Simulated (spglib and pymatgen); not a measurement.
**CaScAlSiO6 in P2₁/c**

Space group P2₁/c (No. 14); a = 5.5121 Å, b = 9.0839 Å, c = 10.0224 Å, α = 90.00°, β = 105.89°, γ = 90.00°

| atom | site | symmetry | x | y | z |
|---|---|---|---|---|---|
| Ca | 4e | 1 | 0.7514 | 0.1895 | 0.0030 |
| Sc | 4e | 1 | 0.2606 | 0.4025 | 0.0023 |
| Al | 4e | 1 | 0.4448 | 0.0901 | 0.2115 |
| Si | 4e | 1 | 0.0594 | 0.4072 | 0.2929 |
| O | 4e | 1 | 0.1336 | 0.0157 | 0.1492 |
| O | 4e | 1 | 0.3480 | 0.4745 | 0.3549 |
| O | 4e | 1 | 0.4678 | 0.2557 | 0.1292 |
| O | 4e | 1 | 0.5351 | 0.0910 | 0.3938 |
| O | 4e | 1 | 0.0168 | 0.9083 | 0.3786 |
| O | 4e | 1 | 0.0362 | 0.2479 | 0.3633 |

Question: Decompose the zone-centre vibrations into irreducible representations and say which are IR or Raman active.

Answer: Point group 2/m, 40 atoms in the primitive cell, 120 modes. Γ = 30Ag + 30Bg + 30Au + 30Bu. Acoustic: Au + 2Bu. IR active: 29Au + 28Bu. Raman active: 30Ag + 30Bg. Silent: none. (Labels as in phonopy's character tables, standard setting.)

The structure is the DFT-relaxed one (GGA, GGA+U or r2SCAN) of Materials Project entry mp-39167. Analysis: spglib and pymatgen, 0.01 Å.
